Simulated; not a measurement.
# Optical spectrum of B2O3 (Cmc2_1) with electron-hole interaction

Aim: the lowest excitons of B2O3 (Cmc2_1), their binding, and the absorption edge.

Main program and level: unnamed code; G0W0 and the Bethe-Salpeter equation on LDA, plane waves, PAW.

### Step 1. Starting point

The structure is orthorhombic, space group Cmc2_1 (No. 36). The conventional cell has a = 7.817 Å, b = 4.618 Å, c = 4.133 Å, α = 90.00°, β = 90.00°, γ = 90.00°. B has 4 O at 1.38 to 1.51 Å nearest. Nearest to O lie 2 B at 1.38 Å. Nearest to O lie 3 B at 1.50 to 1.51 Å. Farther neighbours and most contacts between anions are not listed.

The cell and positions are those that the Materials Project relaxed with its own functionals (PBE, PBE+U or r2SCAN), kept fixed.

### Step 2. G0W0 for the gap opening

G0W0 replaces the xc potential by the self-energy, built once from these orbitals. Only a window of levels is corrected, while the sums run over the empty bands that the input names. This step takes PAW set soft_1 files.

This step: G0W0 on LDA, plane waves, PAW; PAW set soft_1.

Contents of input.yaml:

```yaml
crystal:
  lattice:
    - [3.9086529575, -2.3092248122, 0.0]
    - [3.9086529575, 2.3092248122, 0.0]
    - [0.0, 0.0, 4.1334285]
  atoms:
    - { symbol: B, position: [0.32444873, 0.00555993, 0.43220547] }
    - { symbol: B, position: [0.67555127, 0.99444007, 0.93220547] }
    - { symbol: B, position: [0.00555993, 0.32444873, 0.93220547] }
    - { symbol: B, position: [0.99444007, 0.67555127, 0.43220547] }
    - { symbol: O, position: [0.24511893, 0.75488107, 0.49981437] }
    - { symbol: O, position: [0.75488107, 0.24511893, 0.99981437] }
    - { symbol: O, position: [0.66052302, 0.92112219, 0.58158635] }
    - { symbol: O, position: [0.33947698, 0.07887781, 0.08158635] }
    - { symbol: O, position: [0.92112219, 0.66052302, 0.08158635] }
    - { symbol: O, position: [0.07887781, 0.33947698, 0.58158635] }
kpoints:
  mp_grid: { grid: [6, 6, 6] }
hamiltonian:
  xc: lda
  pseudopotentials: { kind: paw, paw: { folder: soft_1 }, xc_functional: pbe }
scf:
  occupations: { method: fixed }
gw:
  n_empty_bands: 409
  ecut_chi: 180.0
  qp_bands: [v3, c3]
  qp_kpoints: band_edges
  screening: { model: contour_deformation }
```

On the command line:

```sh
dft run input.yaml --threads 3 --pin off --max-ram 92160MiB --backend cuda --events-out ev --progress --plain --runs-dir out --devices 1 --max-vram 13GiB
```

Numbers of over 12 decimals in the logs are rounded to 6 here.

Output:

```text
GPUs: using 1 of 1 available (devices: 1).
Engine: dft, x86_64-unknown-linux-gnu
Pseudopotentials: kind: paw
Pseudopotential: B, paw, valence charge 3, recommended cutoff 420 eV (normal), soft_1/B.paw
Pseudopotential: O, paw, valence charge 6, recommended cutoff 420 eV (normal), soft_1/O.paw
Functional definition: SPW92
  exchange = slater_x
  correlation = pw_c
device memory: the entry about to start is reckoned to put 1.9 GiB on a device that reports 41.5 GiB free (of which the cap on the GPU budget leaves the run 13.0 GiB)
GPU FFT provider: cuFFT
GPU libraries: cuBLAS 13.8.2, cuFFT 12.4.0, cuSOLVER 12.3.4
Crystal: 10 atoms, lattice volume = 74.616 Å³
Basis set: ecut = 420 eV, 1459 PW (Γ)
Bands: 34, of which v1, the nominal top of the filled ones, is band 24 counted from 1 (23 counted from 0)
Symmetry: 4 space group operations
Space group: Cmc21 (ITA 36), of the structure as read, at distance tolerance 4.2e-5 Å
k-points: 52 of 216 (time reversal used)
Non-local potential: B, projectors of the file, l = 0: 2, l = 1: 2, l = 2: 1
Non-local potential: O, projectors of the file, l = 0: 2, l = 1: 2, l = 2: 1
PAW form: soft (Blöchl's): semilocal exchange-correlation on the pseudo side does not see the compensation charge
PAW frozen core: B, regenerated for the run's functional, and the local potential with it (the file was generated under x = pbe(κ = 0.804, μ = 0.219515), c = pbe(β = 0.066725))
PAW frozen core: O, regenerated for the run's functional, and the local potential with it (the file was generated under x = pbe(κ = 0.804, μ = 0.219515), c = pbe(β = 0.066725))
[...]
k-point 51: bands = [... 20 lower, 4.2808, 4.2808, 5.0317, 5.0317, 14.7992, 14.7992, 15.0182, 15.0182, ... 6 higher]
--- G₀W₀: contour deformation, 5 samples at zero and on the imaginary axis and 2 off it, 216 q-points, 409 empty bands' worth ---
  eigenvalues of the whole cell's RPA ε∞ on this k-mesh (on a slab, of 1 + 4πα/V) = 2.8668, 2.9124, 3.0179; static W/v taken at q = 0 is 0.341068
  bands read: the sum over 433 bands ends inside a degenerate multiplet in 13 slots, whose members it reads at an even weight; the widest, k=3: bands 433 to 434 (counted from 1) at 1/2 each
  gw.qp_kpoints: band_edges: 52 of 52 stored k-points solved, in 1 pass; an edge of the gap read off the rows below is read off those points alone
    ik  band        ε_KS         Σx   Σc(E_QP)       V_xc       Z   E_QP_lin       E_QP  E_QP is
     0    22      4.9244   -26.8572     4.1336   -21.2620  0.8132     3.4493     3.4628  root
     0    23      5.2559   -26.9106     4.3798   -20.9571  0.8108     3.6657     3.6823  root
     0    24      5.2843   -26.9715     4.1391   -21.3423  0.8108     3.7797     3.7943  root
     0    25     13.9641    -8.5874    -4.3008   -14.2730  0.8607    15.3572    15.3489  root
     0    26     14.5255    -7.4730    -4.8442   -14.1705  0.8536    16.3955    16.3789  root
     0    27     15.0457    -7.0227    -4.9024   -13.6961  0.8561    16.8320    16.8166  root
     1    22      4.5963   -26.0074     4.1242   -20.3370  0.8116     3.0337     3.0502  root
     1    23      5.2742   -26.9725     4.1759   -21.2903  0.8105     3.7529     3.7680  root
[...]
51    24      5.0317   -26.7264     4.3145   -20.8554  0.8089     3.4584     3.4751  root
    51    25     14.7992    -8.7629    -5.0351   -15.7171  0.8491    16.7365    16.7183  root
    51    26     14.7992    -8.7629    -5.0351   -15.7171  0.8491    16.7365    16.7183  root
    51    27     15.0182    -9.2997    -4.9850   -16.1318  0.8466    16.8824    16.8653  root
[key lines of the parts left out:]
SCF converged after 8 iterations
Free energy (F): -3940.559864 eV
Fermi energy:    5.576139 eV
```

Elapsed: 4.9 min, on 1 × NVIDIA H100 80GB HBM3 (shared by 6 runs) with 3 threads of AMD EPYC 7R13 (Zen 3), shared host; peak memory 3.1 GiB.

In the SCF lines HF is the Harris–Foulkes energy and dr2 the Hartree energy of the density residual, in eV; the loop may stop once dr2 is under the threshold and the program's other checks hold. Hψ counts applications of the Hamiltonian.

This step gave:

| Item | Value |
| --- | --- |
| bands summed | 433 |
| RPA ε∞ on this mesh (eigenvalues) | 2.867, 2.912, 3.018 |
| plane waves in the screening matrix | 405 |
| q-points in the mesh | 216 |
| G0W0 gap on the mesh | 11.27 eV |
| k of the valence top | 0.1667, -0.1667, 0.3333 |
| k of the conduction bottom | 0, 0, 0 |
| starting gap on the mesh | 8.388 eV |
| Z at the valence top | 0.8103 |
| Z at the conduction bottom | 0.8607 |
| least direct G0W0 gap on the computed points | 11.55 eV |

The gap on the mesh goes from 8.39 eV to 11.27 eV, a correction of +2.89 eV. Between the two edge states, bare exchange in place of the xc potential would open the gap by 11.53 eV, and correlation takes back 8.64 eV.

The least gap on the mesh changes by +2.886 eV and the levels at the start's least direct gap part by 2.875 eV; the latter is taken as a rigid shift (scissors) of the empty bands in the next step.

### Step 3. The Bethe-Salpeter equation

Optical absorption needs the electron-hole interaction, solved here in a basis of vertical transitions on the mesh. The screening is rebuilt for this mesh, statically, with 121 empty bands and 150 eV, which need not match the G0W0 run that gave the shift.

This step: Bethe-Salpeter equation with static RPA screening on LDA, plane waves, PAW; PAW set soft_1.

input.yaml: that of step 2 with these lines changed.

```diff
@@ -24,6 +24,14 @@
 gw:
-  n_empty_bands: 409
-  ecut_chi: 180.0
-  qp_bands: [v3, c3]
-  qp_kpoints: band_edges
-  screening: { model: contour_deformation }
+  n_empty_bands: 121
+  ecut_chi: 150
+  qp_bands: [v1, c1]
+  qp_kpoints: []
+  bse:
+    transition_bands: [v6, c6]
+    qp_source: scissors
+    spin: both
+    broadening: 0.15
+    e_max: 18
+    de: 0.1
+    n_excitons: 12
+    scissors: 2.875
```

Output:

```text
GPUs: using 1 of 1 available (devices: 1).
[...]
GPU FFT provider: cuFFT
GPU libraries: cuBLAS 13.8.2, cuFFT 12.4.0, cuSOLVER 12.3.4
Crystal: 10 atoms, lattice volume = 74.616 Å³
Basis set: ecut = 420 eV, 1459 PW (Γ)
Bands: 34, of which v1, the nominal top of the filled ones, is band 24 counted from 1 (23 counted from 0)
[... 1 set-up line left out ...]
[...]
k-points: 52 of 216 (time reversal used)
[...]
GPU buffer pool allocated for 30720 grid points (all kernels)
[...]
SCF iter   1: F=—  HF=-3943.493559 eV  |F-HF|=—  |Δ(HF+E_count)|=         —  Δρ=1.30e-1  dr2=9.48e0  ethr=3.10e-3  ⟨swp⟩=5.1  Hψ=6712  notcnv=0  defer=376
[...]
SCF iter   8: F=-3940.559864 eV  HF=-3940.559864 eV  |F-HF|=1.70e-9  |Δ(HF+E_count)|=   3.36e-7  Δρ=5.52e-6  dr2=2.04e-8  ethr=2.08e-10  ⟨swp⟩=10.6  Hψ=7135  notcnv=0
SCF 1 converged in 8 iterations: F = -3940.559864 eV  dr2 = 2.04e-8
[...]
NSCF: frozen V_eff on 52 k-points, pencils in batches of 32, up to order 136
[...]
NSCF: frozen V_eff on 52 k-points
G₀W₀ screening: q 1/52
[... further progress lines ...]
BSE kernel: spin channel 1/2
BSE solve: spin channel 1/2
BSE kernel: spin channel 2/2
BSE solve: spin channel 2/2
[...]
SCF converged after 8 iterations
Free energy (F): -3940.559864 eV
[...]
Internal energy: -3940.559864 eV  (E = F + TS)
E sigma→0 (E₀):  -3940.559864 eV
Fermi energy:    5.576139 eV
[...]
--- Band table (eV; the first three rows and the last of 52) ---
  k-point 0: bands = [... 20 lower, 4.1366, 4.9244, 5.2559, 5.2843, 13.9641, 14.5255, 15.0457, 15.8887, ... 6 higher]
  k-point 1: bands = [... 20 lower, 4.4982, 4.5963, 5.2742, 5.3707, 14.4204, 14.7654, 15.2256, 15.7335, ... 6 higher]
  k-point 2: bands = [... 20 lower, 4.5565, 4.8273, 5.3336, 5.5375, 14.8512, 14.8831, 15.3682, 15.4247, ... 6 higher]
  k-point 51: bands = [... 20 lower, 4.2808, 4.2808, 5.0317, 5.0317, 14.7992, 14.7992, 15.0182, 15.0182, ... 6 higher]
--- G₀W₀: static screening alone, 216 q-points, 121 empty bands' worth ---
[...]
no quasiparticle row is asked (gw.qp_kpoints: []): no self-energy is formed
--- BSE, the full Hamiltonian: transition bands 19..30 (1-based), QP source scissors Δ = 2.8750 eV, η = 0.1500 eV ---
  direct gap over the transition bands E_g = 11.5548 eV
  independent-particle ε₂ (isotropic): the first peak in photon energy that reaches 0.5 of the largest value on the photon grid stands at 12.9000 eV
  singlet: D = 7776 transitions (at most N_k N_v N_c = 216·6·6), matrices of 241.88 MB by symmetry, their asymmetry as assembled 7.28e-9
    solver: dense (7776 poles)
    ε₂ (isotropic): the first peak in photon energy that reaches 0.5 of the largest value on the photon grid stands at 10.5000 eV
    lowest excitons Ω (binding E_g − Ω): Ω1 = 10.2903 eV (1.2645 eV) Ω2 = 10.2934 eV (1.2613 eV) Ω3 = 10.4205 eV (1.1343 eV)
  triplet (exchange-off; dark — its exciton energies are the physical product): D = 7776 transitions (at most N_k N_v N_c = 216·6·6), matrices of 241.88 MB by symmetry, their asymmetry as assembled 7.29e-9
    solver: dense (7776 poles)
[...]
```

It took 99 s on 1 × NVIDIA H100 80GB HBM3 (shared by 6 runs) with 3 threads; peak memory 2.3 GiB; 3.8 min of CPU time.

Numbers from this step:

| Quantity | Value |
| --- | --- |
| RPA ε∞ on this mesh (eigenvalues) | 2.875, 2.923, 3.022 |
| lowest singlet exciton | 10.29 eV |
| binding of the lowest state below the direct gap | 1.265 eV |
| first strong exciton (over a fiftieth of the strongest listed) | 10.46 eV |
| direct gap of the transition levels | 11.55 eV |
| transitions in the window | 7776 |
| lowest triplet exciton | 10.03 eV |
| triplet binding | 1.527 eV |

The lowest singlet stands at 10.290 eV, 1.265 eV under the least direct gap on its mesh.

Singlet. Exciton lines, with heights relative to the strongest:

```
position (eV)             label  weight, relative
       10.290  binding 1.265 eV               0.0
       10.293  binding 1.261 eV               0.1
       10.421  binding 1.134 eV               0.0
       10.460  binding 1.095 eV               100
       10.603  binding 0.952 eV               0.0
       10.650  binding 0.904 eV               0.0
       10.664  binding 0.891 eV               3.5
       10.690  binding 0.865 eV               7.4
       10.695  binding 0.859 eV                17
       10.702  binding 0.853 eV               5.8
       10.739  binding 0.816 eV               0.0
       10.797  binding 0.758 eV               0.0
```

Labels count from the least direct gap. A state built on deeper or higher bands can be bound though it lies near or above that gap.

The ε₂ has structure finer than the step of the table below, so its rows give means over 1 eV, whole bins alone (the curve runs from 0 to 18 eV). Peaks (eV: height): BSE xx 10.5: 13.4; BSE yy 10.7: 3.04, 11.7: 3.48; BSE zz 11.0: 3.78, 12.0: 2.76; no interaction, no local fields xx 12.6: 5.13; no interaction, no local fields yy 13.7: 3.69.

Lorentzian half-width 0.15 eV; transition window only. Limits: finite bands, cutoff and mesh. ε₂ against photon energy; means over each step:

```
photon energy (eV)   BSE xx   BSE yy   BSE zz  no interaction, no local fields xx  no interaction, no local fields yy  no interaction, no local fields zz
                 1  0.00186  0.00106   9.1e-4                             0.00114                              7.3e-4                              6.1e-4
                 2  0.00391  0.00222  0.00191                             0.00237                             0.00150                             0.00125
                 3  0.00641  0.00359  0.00309                             0.00378                             0.00238                             0.00199
                 4  0.00976  0.00533  0.00462                             0.00552                             0.00344                             0.00288
                 5   0.0147  0.00775  0.00675                             0.00779                             0.00480                             0.00402
                 6   0.0227   0.0114   0.0100                              0.0110                             0.00663                             0.00559
                 7   0.0379   0.0176   0.0156                              0.0158                             0.00929                             0.00789
                 8   0.0734   0.0297   0.0269                              0.0239                              0.0135                              0.0116
                 9    0.205   0.0621   0.0572                              0.0392                              0.0208                              0.0181
                10     3.60    0.331    0.267                              0.0766                              0.0363                              0.0324
                11     4.30     2.03     2.43                               0.248                              0.0944                              0.0838
                12     2.14     2.93     2.36                                2.99                               0.691                               0.757
                13     1.36     2.32     1.41                                4.53                                2.26                                2.29
                14    0.792     1.29    0.773                                2.88                                3.40                                2.42
                15    0.415    0.552    0.378                                1.72                                2.35                                1.63
                16    0.149    0.170    0.142                               0.726                               0.886                               0.529
                17   0.0330   0.0351   0.0284                               0.156                               0.178                               0.137
```

### Step 4. Results

| Quantity | Value |
| --- | --- |
| direct gap of the transition levels | 11.555 eV |
| lowest singlet exciton | 10.290 eV |
| binding of the lowest state below the direct gap | 1.265 eV |
| first strong exciton (over a fiftieth of the strongest listed) | 10.460 eV |
| lowest triplet exciton | 10.028 eV |
| BSE settings | 6×6×6 mesh, bands v6 to c6, scissors 2.875 eV, screening to 150 eV, broadening 0.15 eV |
| known limits | not at the basis limit |

**Reading.** The lowest singlet lies at 10.290 eV, 1.265 eV below the direct gap of 11.555 eV; it is dark (under 2 % of the strongest listed), and the first strong state is at 10.460 eV. The lowest triplet lies 263 meV below the lowest singlet, which need not be its partner. Averaged over the axes and within the window, the tallest peak of ε₂ lies at 13.6 eV without the electron-hole interaction and at 10.5 eV with it (not always the same feature), and its height goes from 3.3 to 5.2; the share of the area under ε₂ that lies below the direct gap goes from 3 % (broadening alone) to 45 %. One cell of this mesh carries a screened Coulomb term of about 0.55 eV (Madelung constant of a cube times e² over ε∞ and the supercell's size, a rough estimate for this lattice), and the binding is 2.3 times that, so the term does not set it; only a second mesh can show it settled. A rigid shift treats all transitions alike. In the G0W0 table the openings from the upper filled bands to the empty bands at the same k run from +2.85 to +3.65 eV (median +3.39), where the shift is +2.88 eV, so peaks stand off by such differences. Screening is static and electronic alone, with no phonons, and the spectrum holds only transitions inside the band window.

[Paths, hosts, dates, memory and timing lines, banners, echoed tables and standing remarks are left out of the program output.]

[Logs are printed without paths, hosts, clocks, repeated set-up lines and the standing remarks that a program may print on its own settings, such as how far it seeks lower states.]

[Runs of the session that timed out or met a known fault of the program may be left out.]

[Cells called generated may have been cut or substituted from an entry of the Crystallography Open Database or the Materials Project.]

[Hosts, paths, dates, database ids (printed as entryN), source tags and the programs' standing remarks are cut or masked in the printed files.]
